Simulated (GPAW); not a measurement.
**Work function of 2H-HfCl2 monolayer at several levels**

How far do functional and basis move the work function of 2H-HfCl2 monolayer? Where a layer proves gapped, the work function hangs on where the smearing puts the Fermi level, and the band edges take its place.

Calculated with GPAW 26.7.0; GPAW, PAW setups; layer in a repeated cell with vacuum, relaxation of atoms and in-plane cell, in the first sound run; inputs show where later runs differ.

### Step 1. The structure

The cell holds 3 atoms: 2 Cl and 1 Hf. Cell: a = 3.561 Å, b = 3.561 Å, c = 19.509 Å, α = 90.0°, β = 90.0°, γ = 120.0°. Vacuum lies along c.

### Step 2. Relaxing the atoms

Forces are removed first; all later runs use this geometry.

run.py reads:

```python
import json
import numpy as np
from ase import Atoms
from ase.filters import FrechetCellFilter
from ase.optimize import BFGS
from gpaw import GPAW, PW

slab = Atoms(
    ['Cl', 'Hf', 'Cl'],
    positions=[
        [-0.00000, 2.05577, 8.00000],
        [0.00000, 0.00000, 9.75423],
        [-0.00000, 2.05577, 11.50845]],
    cell=[[3.5607, 0.0, 0.0], [-1.78035, 3.08366, 0.0], [0.0, 0.0, 19.5085]],
    pbc=[True, True, True])

slab.calc = GPAW(mode=PW(600), xc='PBE', kpts={'size': (9, 9, 1), 'gamma': True},
                 occupations={'name': 'fermi-dirac', 'width': 0.05}, nbands='160%',
                 convergence={'density': 1e-05}, maxiter=200,
                 symmetry={'tolerance': 1e-3}, txt='slab.txt')
result = {}
# The in-plane cell is free; stress needs a cell that repeats along all three vectors
path = []
opt = BFGS(FrechetCellFilter(slab, mask=[1, 1, 0, 0, 0, 1]), maxstep=0.2)
opt.attach(lambda: path.append((slab.get_potential_energy(), slab.positions.tolist(), slab.get_forces().tolist())))
result['relaxed'] = bool(opt.run(fmax=0.02, steps=45))
result['path'] = path
result['cell'] = slab.cell.tolist()
print('in-plane lattice', slab.cell.cellpar().round(4)[[0, 1, 5]])
energy = slab.get_potential_energy()
fermi = slab.calc.get_fermi_level()
v = slab.calc.get_electrostatic_potential().mean((0, 1)) - fermi
n = slab.calc.get_pseudo_density().mean((0, 1))
L = slab.cell[2, 2]
z = np.arange(len(v)) * L / len(v)
low, high = slab.positions[:, 2].min(), slab.positions[:, 2].max()
below, above = np.interp([low - 5.8, high + 5.8], z, v)
slopes = [np.interp(x, z, np.gradient(v, z)) for x in (low - 5.8, high + 5.8)]
eps = np.array([[slab.calc.get_eigenvalues(k, s) for k in range(len(slab.calc.get_ibz_k_points()))]
                for s in range(slab.calc.get_number_of_spins())]) - fermi
top, bottom = eps[eps < 0].max(), eps[eps > 0].min()
dipole = slab.get_dipole_moment()[2]
print(f'energy {energy:.4f} eV, Fermi level {fermi:.4f} eV, dipole {dipole:.5f} e A')
print(f'potential 5.8 A off the faces, from the Fermi level: lower {below:.4f} eV, upper {above:.4f} eV')
print(f'slope of the potential there: lower {slopes[0]:.5f}, upper {slopes[1]:.5f} eV/A')
print(f'nearest levels on the mesh: {top:.4f} and {bottom:.4f} eV')
print('magnetic moment', round(slab.get_magnetic_moment(), 3))
result.update(energy=energy, fermi=fermi, dipole=dipole, below=below, above=above, slopes=slopes, edges=[top, bottom],
              z=z.tolist(), v=v.tolist(), n=n.tolist(), positions=slab.positions.tolist(),
              forces=slab.get_forces(apply_constraint=False).tolist(), moments=slab.get_magnetic_moments().tolist())
json.dump(result, open('result.json', 'w'))
```

The run is started by

```
$ OMP_NUM_THREADS=1 OPENBLAS_NUM_THREADS=1 python run.py
```

Log:

```text
Step          Energy          fmax
BFGS:    0      -15.385673        1.544245
BFGS:    1      -15.463991        1.368151
BFGS:    2      -15.670506        0.531926
BFGS:    3      -15.688398        0.189694
BFGS:    4      -15.690459        0.204588
BFGS:    5      -15.697831        0.173566
BFGS:    6      -15.700496        0.086957
BFGS:    7      -15.701394        0.019110
in-plane lattice [  3.3459   3.3459 120.    ]
energy -15.7014 eV, Fermi level 0.5684 eV, dipole -0.00058 e A
potential 5.8 A off the faces, from the Fermi level: lower 3.2560 eV, upper 3.2582 eV
slope of the potential there: lower -0.00050, upper -0.00049 eV/A
nearest levels on the mesh: -0.4693 and 0.5282 eV
magnetic moment 0.0
```

Run time: 2.4 min. Hardware: 1 thread of Intel Xeon Platinum 8488C (Sapphire Rapids), shared host; peak memory 0.3 GiB.

Numbers from this step:

* dipole along the normal: -5.80e-4 e·Å
* levels nearest the Fermi level on the mesh: -0.4693, 0.5282 eV from the Fermi level

The electrostatic potential energy of an electron (without an applied field's), less the Fermi level, planar mean by z:

```tsv
z (Å)	electrostatic potential energy of an electron (without an applied field's), less the Fermi level, planar mean (eV)
0	3.26
1	3.26
2	3.26
3	3.26
4	3.25
5	3.25
6	3.20
7	1.81
8	-18.6
9	-7.24
10	-18.6
11	-7.90
12	-4.58
13	2.99
14	3.25
15	3.26
16	3.26
17	3.26
18	3.26
19	3.26
```

The pseudo valence density, planar mean oscillates, so the rows of the table below give means over windows of 1 Å about each position, cut where the curve ends. Its maxima inside the range that stand out by 2 % of the span (Å: e/Å³): 8.4: 0.524, 9.8: 1.11, 11.1: 0.524. Its minima: 8.9: 0.343, 10.6: 0.343.

Table of pseudo valence density, planar mean by z; means over each step:

```tsv
z (Å)	pseudo valence density, planar mean (e/Å³)
4	1.0e-5
5	1.9e-4
6	0.00499
7	0.131
8	0.474
9	0.481
10	0.783
11	0.444
12	0.336
13	0.0285
14	9.6e-4
15	4.3e-5
```

The relaxation lowered the energy of the cell by 0.316 eV (energies extrapolated to zero smearing; the optimiser's log prints free energies). The largest force left on a free atom is 0.013 eV/Å.

### Step 3. Plane waves, PBE

With the geometry fixed, the planar mean of the potential gives the vacuum level on each side.

This step: GPAW, PAW setups; slab in vacuum (GPAW 26.7.0).

The cell differs from the one that the last finished run ended in (c 19.509 → 19.461 Å).

run.py: that of step 2 with these lines changed.

```diff
@@ -3,4 +3,2 @@
 from ase import Atoms
-from ase.filters import FrechetCellFilter
-from ase.optimize import BFGS
 from gpaw import GPAW, PW
@@ -10,21 +8,14 @@
     positions=[
-        [-0.00000, 2.05577, 8.00000],
-        [0.00000, 0.00000, 9.75423],
-        [-0.00000, 2.05577, 11.50845]],
-    cell=[[3.5607, 0.0, 0.0], [-1.78035, 3.08366, 0.0], [0.0, 0.0, 19.5085]],
-    pbc=[True, True, True])
+        [-0.00000, 1.93173, 8.00000],
+        [-0.00000, -0.00000, 9.73068],
+        [-0.00000, 1.93173, 11.46136]],
+    cell=[[3.34586, -0.0, 0.0], [-1.67293, 2.8976, 0.0], [0.0, 0.0, 19.4614]],
+    pbc=[True, True, False])
 
-slab.calc = GPAW(mode=PW(600), xc='PBE', kpts={'size': (9, 9, 1), 'gamma': True},
+slab.calc = GPAW(mode=PW(400), xc='PBE', kpts={'size': (9, 9, 1), 'gamma': True},
                  occupations={'name': 'fermi-dirac', 'width': 0.05}, nbands='160%',
                  convergence={'density': 1e-05}, maxiter=200,
+                 poissonsolver={'dipolelayer': 'xy'},
                  symmetry={'tolerance': 1e-3}, txt='slab.txt')
 result = {}
-# The in-plane cell is free; stress needs a cell that repeats along all three vectors
-path = []
-opt = BFGS(FrechetCellFilter(slab, mask=[1, 1, 0, 0, 0, 1]), maxstep=0.2)
-opt.attach(lambda: path.append((slab.get_potential_energy(), slab.positions.tolist(), slab.get_forces().tolist())))
-result['relaxed'] = bool(opt.run(fmax=0.02, steps=45))
-result['path'] = path
-result['cell'] = slab.cell.tolist()
-print('in-plane lattice', slab.cell.cellpar().round(4)[[0, 1, 5]])
 energy = slab.get_potential_energy()
```

Log:

```text
energy -15.6405 eV, Fermi level 0.5779 eV, dipole -0.00050 e A
potential 5.8 A off the faces, from the Fermi level: lower 3.2530 eV, upper 3.2613 eV
slope of the potential there: lower -0.00001, upper 0.00001 eV/A
nearest levels on the mesh: -0.4695 and 0.5284 eV
magnetic moment 0.0
```

Elapsed: 12 s, on 1 thread; peak memory 0.18 GiB.

This step gave:

* dipole along the normal: -5.03e-4 e·Å
* levels nearest the Fermi level on the mesh: -0.4695, 0.5284 eV from the Fermi level
* upper work function: 3.261 eV
* lower work function: 3.253 eV
* upper ionisation energy: 3.731 eV

The electrostatic potential energy of an electron (without an applied field's), less the Fermi level, planar mean by z:

```tsv
z (Å)	electrostatic potential energy of an electron (without an applied field's), less the Fermi level, planar mean (eV)
0	3.26
1	3.25
2	3.25
3	3.25
4	3.25
5	3.25
6	3.20
7	1.69
8	-18.8
9	-7.59
10	-18.0
11	-8.39
12	-3.99
13	3.01
14	3.25
15	3.26
16	3.26
17	3.26
18	3.26
19	3.26
```

Pseudo valence density, planar mean against z:

```tsv
z (Å)	pseudo valence density, planar mean (e/Å³)
0.00	2.1e-6
0.65	-2.0e-6
1.30	2.1e-6
1.95	-1.9e-6
2.59	2.2e-6
3.24	0
3.89	7.6e-6
4.54	3.2e-5
5.41	4.6e-4
6.05	0.00388
6.70	0.0363
7.35	0.284
8.00	0.463
8.65	0.399
9.30	0.606
9.95	0.929
10.60	0.343
11.24	0.519
11.89	0.428
12.54	0.0761
13.19	0.00807
13.84	9.3e-4
14.70	6.6e-5
15.35	8.5e-6
16.00	3.8e-6
16.65	-1.5e-6
17.30	2.1e-6
17.95	-2.0e-6
18.60	2.1e-6
19.25	-2.0e-6
```

The layer is gapped, so the Fermi level lies somewhere inside the gap, set by smearing and numerics, and these work functions are no property of the material; the band edges below the vacuum level are. The potential is flat to 1.1e-5 eV/Å where it is read, so the vacuum is wide enough.

### Step 4. Self-consistent run: xc = "revPBE"

The same geometry under revPBE, to see how far the functional moves the levels against the vacuum.

run.py: that of step 3 with these lines changed.

```diff
@@ -14,3 +14,3 @@
 
-slab.calc = GPAW(mode=PW(400), xc='PBE', kpts={'size': (9, 9, 1), 'gamma': True},
+slab.calc = GPAW(mode=PW(400), xc='revPBE', kpts={'size': (9, 9, 1), 'gamma': True},
                  occupations={'name': 'fermi-dirac', 'width': 0.05}, nbands='160%',
```

Log:

```text
energy -14.7571 eV, Fermi level 0.6771 eV, dipole -0.00050 e A
potential 5.8 A off the faces, from the Fermi level: lower 3.1465 eV, upper 3.1548 eV
slope of the potential there: lower -0.00001, upper 0.00001 eV/A
nearest levels on the mesh: -0.4784 and 0.5376 eV
magnetic moment 0.0
```

Wall time 12 s (1 thread); peak memory 0.18 GiB.

Numbers from this step:

* levels nearest the Fermi level on the mesh: -0.4784, 0.5376 eV from the Fermi level
* upper work function: 3.155 eV
* lower work function: 3.146 eV
* upper ionisation energy: 3.633 eV

Electrostatic potential energy of an electron (without an applied field's), less the Fermi level, planar mean against z:

```tsv
z (Å)	electrostatic potential energy of an electron (without an applied field's), less the Fermi level, planar mean (eV)
0.0	3.15
0.5	3.15
1.0	3.15
1.5	3.15
2.0	3.15
2.5	3.15
3.0	3.15
3.5	3.15
4.0	3.15
4.5	3.15
5.0	3.14
5.5	3.13
6.0	3.09
6.5	2.86
7.0	1.60
7.5	-5.09
8.0	-18.8
8.5	-7.75
9.0	-7.68
9.5	-19.0
10.0	-18.1
10.5	-7.11
11.0	-8.47
11.5	-18.3
12.0	-4.07
12.5	1.79
13.0	2.90
13.5	3.10
14.0	3.14
14.5	3.15
15.0	3.15
15.5	3.15
16.0	3.15
16.5	3.15
17.0	3.15
17.5	3.15
18.0	3.15
18.5	3.15
19.0	3.15
```

Table of pseudo valence density, planar mean by z:

```tsv
z (Å)	pseudo valence density, planar mean (e/Å³)
0.00	2.1e-6
0.65	-2.0e-6
1.30	2.1e-6
1.95	-1.9e-6
2.59	2.3e-6
3.24	0
3.89	8.2e-6
4.54	3.4e-5
5.41	4.7e-4
6.05	0.00381
6.70	0.0359
7.35	0.285
8.00	0.463
8.65	0.399
9.30	0.606
9.95	0.930
10.60	0.343
11.24	0.519
11.89	0.429
12.54	0.0759
13.19	0.00792
13.84	9.2e-4
14.70	6.9e-5
15.35	9.5e-6
16.00	4.1e-6
16.65	-1.5e-6
17.30	2.1e-6
17.95	-2.0e-6
18.60	2.0e-6
19.25	-2.0e-6
```

Force by atom:

```tsv
atom	x (eV/Å)	y (eV/Å)	z (eV/Å)	size
Cl1	0.000	0.000	-0.193	0.193
Hf2	0.000	0.000	0.000	0.000
Cl3	0.000	0.000	0.193	0.193
```

The highest filled level lies 0.478 eV under the Fermi level, so the ionisation energy from the upper face is 3.155 + 0.478 = 3.633 eV, against 3.731 eV in the base run.

### Step 5. Self-consistent run: xc = "vdW-DF2"

The same geometry under vdW-DF2, to see how far the functional moves the levels against the vacuum (the van der Waals functionals take revPBE setups).

run.py: that of step 4 with these lines changed.

```diff
@@ -14,3 +14,3 @@
 
-slab.calc = GPAW(mode=PW(400), xc='revPBE', kpts={'size': (9, 9, 1), 'gamma': True},
+slab.calc = GPAW(mode=PW(400), xc='vdW-DF2', kpts={'size': (9, 9, 1), 'gamma': True},
                  occupations={'name': 'fermi-dirac', 'width': 0.05}, nbands='160%',
```

Log:

```text
energy -219.3899 eV, Fermi level 0.0593 eV, dipole -0.00050 e A
potential 5.8 A off the faces, from the Fermi level: lower 3.9023 eV, upper 3.9106 eV
slope of the potential there: lower -0.00152, upper 0.00152 eV/A
nearest levels on the mesh: -0.2876 and 0.2568 eV
magnetic moment 0.0
```

Wall time 22 s (1 thread); peak memory 0.3 GiB.

This step gave:

```
levels nearest the Fermi level on the mesh : -0.2876, 0.2568 eV from the Fermi level
upper work function                        : 3.911 eV
lower work function                        : 3.902 eV
upper ionisation energy                    : 4.198 eV
```

Electrostatic potential energy of an electron (without an applied field's), less the Fermi level, planar mean against z:

```tsv
z (Å)	electrostatic potential energy of an electron (without an applied field's), less the Fermi level, planar mean (eV)
0.0	3.91
0.5	3.90
1.0	3.90
1.5	3.90
2.0	3.90
2.5	3.90
3.0	3.90
3.5	3.90
4.0	3.90
4.5	3.90
5.0	3.89
5.5	3.88
6.0	3.82
6.5	3.56
7.0	2.20
7.5	-4.59
8.0	-18.4
8.5	-7.49
9.0	-7.58
9.5	-18.9
10.0	-18.1
10.5	-7.00
11.0	-8.20
11.5	-17.9
12.0	-3.56
12.5	2.40
13.0	3.60
13.5	3.84
14.0	3.89
14.5	3.90
15.0	3.90
15.5	3.91
16.0	3.91
16.5	3.91
17.0	3.91
17.5	3.91
18.0	3.91
18.5	3.91
19.0	3.91
```

The highest filled level lies 0.288 eV under the Fermi level, so the ionisation energy from the upper face is 3.911 + 0.288 = 4.198 eV, against 3.731 eV in the base run.

### Step 6. Self-consistent run: xc = "LDA"

The same geometry under LDA, to see how far the functional moves the levels against the vacuum.

run.py: that of step 5 with these lines changed.

```diff
@@ -14,3 +14,3 @@
 
-slab.calc = GPAW(mode=PW(400), xc='vdW-DF2', kpts={'size': (9, 9, 1), 'gamma': True},
+slab.calc = GPAW(mode=PW(400), xc='LDA', kpts={'size': (9, 9, 1), 'gamma': True},
                  occupations={'name': 'fermi-dirac', 'width': 0.05}, nbands='160%',
```

Log:

```text
energy -17.6401 eV, Fermi level 0.2994 eV, dipole -0.00050 e A
potential 5.8 A off the faces, from the Fermi level: lower 3.5210 eV, upper 3.5293 eV
slope of the potential there: lower -0.00001, upper 0.00001 eV/A
nearest levels on the mesh: -0.4415 and 0.5002 eV
magnetic moment 0.0
```

The job ended after 11 s (1 thread; peak memory 0.17 GiB).

This step gave:

```yaml
levels_nearest_the_fermi_level_on_the_mesh: -0.4415, 0.5002 eV from the Fermi level
upper_work_function: 3.529 eV
lower_work_function: 3.521 eV
upper_ionisation_energy: 3.971 eV
```

The electrostatic potential energy of an electron (without an applied field's), less the Fermi level, planar mean by z:

```tsv
z (Å)	electrostatic potential energy of an electron (without an applied field's), less the Fermi level, planar mean (eV)
0.0	3.53
0.5	3.52
1.0	3.52
1.5	3.52
2.0	3.52
2.5	3.52
3.0	3.52
3.5	3.52
4.0	3.52
4.5	3.52
5.0	3.52
5.5	3.51
6.0	3.47
6.5	3.23
7.0	1.94
7.5	-4.79
8.0	-18.5
8.5	-7.36
9.0	-7.21
9.5	-18.5
10.0	-17.7
10.5	-6.64
11.0	-8.08
11.5	-18.0
12.0	-3.76
12.5	2.13
13.0	3.28
13.5	3.48
14.0	3.52
14.5	3.53
15.0	3.53
15.5	3.53
16.0	3.53
16.5	3.53
17.0	3.53
17.5	3.53
18.0	3.53
18.5	3.53
19.0	3.53
```

The highest filled level lies 0.442 eV under the Fermi level, so the ionisation energy from the upper face is 3.529 + 0.442 = 3.971 eV, against 3.731 eV in the base run.

### Step 7. Self-consistent run: xc = "RPBE"

The same geometry under RPBE, to see how far the functional moves the levels against the vacuum.

run.py: that of step 6 with these lines changed.

```diff
@@ -14,3 +14,3 @@
 
-slab.calc = GPAW(mode=PW(400), xc='LDA', kpts={'size': (9, 9, 1), 'gamma': True},
+slab.calc = GPAW(mode=PW(400), xc='RPBE', kpts={'size': (9, 9, 1), 'gamma': True},
                  occupations={'name': 'fermi-dirac', 'width': 0.05}, nbands='160%',
```

Log:

```text
energy -14.6386 eV, Fermi level 0.6764 eV, dipole -0.00050 e A
potential 5.8 A off the faces, from the Fermi level: lower 3.1576 eV, upper 3.1659 eV
slope of the potential there: lower -0.00001, upper 0.00001 eV/A
nearest levels on the mesh: -0.4770 and 0.5359 eV
magnetic moment 0.0
```

The job ended after 12 s (1 thread; peak memory 0.18 GiB).

This step gave:

```yaml
levels_nearest_the_fermi_level_on_the_mesh: -0.4770, 0.5359 eV from the Fermi level
upper_work_function: 3.166 eV
lower_work_function: 3.158 eV
upper_ionisation_energy: 3.643 eV
```

The highest filled level lies 0.477 eV under the Fermi level, so the ionisation energy from the upper face is 3.166 + 0.477 = 3.643 eV, against 3.731 eV in the base run.

### Step 8. OptPBE vdW: xc = "optPBE-vdW"

The same geometry under optPBE-vdW, to see how far the functional moves the levels against the vacuum (the van der Waals functionals take revPBE setups).

run.py: that of step 7 with these lines changed.

```diff
@@ -14,3 +14,3 @@
 
-slab.calc = GPAW(mode=PW(400), xc='RPBE', kpts={'size': (9, 9, 1), 'gamma': True},
+slab.calc = GPAW(mode=PW(400), xc='optPBE-vdW', kpts={'size': (9, 9, 1), 'gamma': True},
                  occupations={'name': 'fermi-dirac', 'width': 0.05}, nbands='160%',
```

Log:

```text
energy -44.0341 eV, Fermi level 0.3684 eV, dipole -0.00050 e A
potential 5.8 A off the faces, from the Fermi level: lower 3.5217 eV, upper 3.5300 eV
slope of the potential there: lower -0.00001, upper 0.00001 eV/A
nearest levels on the mesh: -0.4691 and 0.5280 eV
magnetic moment 0.0
```

Wall time 21 s (1 thread); peak memory 0.3 GiB.

Numbers from this step:

```yaml
levels_nearest_the_fermi_level_on_the_mesh: -0.4691, 0.5280 eV from the Fermi level
upper_work_function: 3.530 eV
lower_work_function: 3.522 eV
upper_ionisation_energy: 3.999 eV
```

The electrostatic potential energy of an electron (without an applied field's), less the Fermi level, planar mean by z:

```tsv
z (Å)	electrostatic potential energy of an electron (without an applied field's), less the Fermi level, planar mean (eV)
0.0	3.53
0.5	3.52
1.0	3.52
1.5	3.52
2.0	3.52
2.5	3.52
3.0	3.52
3.5	3.52
4.0	3.52
4.5	3.52
5.0	3.52
5.5	3.50
6.0	3.45
6.5	3.20
7.0	1.87
7.5	-4.88
8.0	-18.7
8.5	-7.62
9.0	-7.58
9.5	-18.9
10.0	-18.0
10.5	-7.01
11.0	-8.34
11.5	-18.2
12.0	-3.85
12.5	2.07
13.0	3.24
13.5	3.47
14.0	3.51
14.5	3.53
15.0	3.53
15.5	3.53
16.0	3.53
16.5	3.53
17.0	3.53
17.5	3.53
18.0	3.53
18.5	3.53
19.0	3.53
```

The highest filled level lies 0.469 eV under the Fermi level, so the ionisation energy from the upper face is 3.530 + 0.469 = 3.999 eV, against 3.731 eV in the base run.

### Step 9. Real-space grid: mode = "fd"

A real-space grid is a second complete basis, so it checks the plane-wave result.

run.py: that of step 8 with these lines changed.

```diff
@@ -3,3 +3,3 @@
 from ase import Atoms
-from gpaw import GPAW, PW
+from gpaw import GPAW
 
@@ -14,3 +14,3 @@
 
-slab.calc = GPAW(mode=PW(400), xc='optPBE-vdW', kpts={'size': (9, 9, 1), 'gamma': True},
+slab.calc = GPAW(mode='fd', h=0.18, xc='PBE', kpts={'size': (9, 9, 1), 'gamma': True},
                  occupations={'name': 'fermi-dirac', 'width': 0.05}, nbands='160%',
```

Log:

```text
energy -15.6426 eV, Fermi level -3.2592 eV, dipole -0.00044 e A
potential 5.8 A off the faces, from the Fermi level: lower 3.2550 eV, upper 3.2633 eV
slope of the potential there: lower -0.00001, upper 0.00001 eV/A
nearest levels on the mesh: -0.4691 and 0.5280 eV
magnetic moment 0.0
```

Wall time 52 s (1 thread); peak memory 0.36 GiB.

This step gave:

```
dipole along the normal : -4.45e-4 e·Å
upper work function     : 3.263 eV
lower work function     : 3.255 eV
upper ionisation energy : 3.732 eV
```

The electrostatic potential energy of an electron (without an applied field's), less the Fermi level, planar mean by z:

```tsv
z (Å)	electrostatic potential energy of an electron (without an applied field's), less the Fermi level, planar mean (eV)
0.0	3.26
0.5	3.26
1.0	3.26
1.5	3.26
2.0	3.26
2.5	3.26
3.0	3.26
3.5	3.25
4.0	3.25
4.5	3.25
5.0	3.25
5.5	3.24
6.0	3.20
6.5	2.97
7.0	1.69
7.5	-4.97
8.0	-18.6
8.5	-7.63
9.0	-7.55
9.5	-18.9
10.0	-18.1
10.5	-7.04
11.0	-8.32
11.5	-18.3
12.0	-4.02
12.5	1.89
13.0	3.01
13.5	3.21
14.0	3.25
14.5	3.26
15.0	3.26
15.5	3.26
16.0	3.26
16.5	3.26
17.0	3.26
17.5	3.26
18.0	3.26
18.5	3.26
19.0	3.26
```

The highest filled level lies 0.469 eV under the Fermi level, so the ionisation energy from the upper face is 3.263 + 0.469 = 3.732 eV, against 3.731 eV in the base run.

[end of part 1 of 2]

[Logs are printed without paths, hosts, clocks, repeated set-up lines and the standing remarks that a program may print on its own settings, such as how far it seeks lower states.]

[Hosts, paths, dates, database ids (printed as entryN), source tags and the programs' standing remarks are cut or masked in the printed files.]
